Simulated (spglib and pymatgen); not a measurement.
Simulated powder pattern, Cu Kα, λ = 1.54184 Å (kinematic, ideal powder, no thermal factors, no anomalous dispersion; the 14 strongest lines at most, above 1 %, up to 2θ = 90°):

```
2θ (°)  I/Imax (%)
------  ----------
17.73           13
18.11           42
26.05          100
26.48           52
26.95           29
27.95           27
33.77           13
38.05           12
42.66           12
44.18           14
53.58           17
54.53           19
55.56           20
71.04           14
```

Question: Which structure gives this pattern?
(A) DyP3H6O6, C2/m (No. 12), a = 15.2088 Å, b = 5.8167 Å, c = 12.5148 Å, α = γ = 90.00°, β = 122.10°
(B) Fe3P2H16O16, C2/m (No. 12), a = 10.2493 Å, b = 13.3726 Å, c = 4.7861 Å, α = γ = 90.00°, β = 104.30°
(C) Fe3P2H2O10, P2₁/c (No. 14), a = 7.3833 Å, b = 7.6382 Å, c = 7.6535 Å, α = γ = 90.00°, β = 120.15°
(D) Fe2P3H3O9, P6₃/m (No. 176), a = b = 8.1598 Å, c = 7.4891 Å, α = β = 90.00°, γ = 120.00°

Answer: C, Fe3P2H2O10, P2₁/c (No. 14), a = 7.3833 Å, b = 7.6382 Å, c = 7.6535 Å, α = γ = 90.00°, β = 120.15°

Other candidates: Fe3P2H16O16, DFT-relaxed, Materials Project mp-742859; Fe2P3H3O9, DFT-relaxed, Materials Project mp-23972; DyP3H6O6, DFT-relaxed, Materials Project mp-1198016.

The structure is the DFT-relaxed one (GGA, GGA+U or r2SCAN) of Materials Project entry mp-1199228. Analysis: spglib and pymatgen, 0.01 Å.
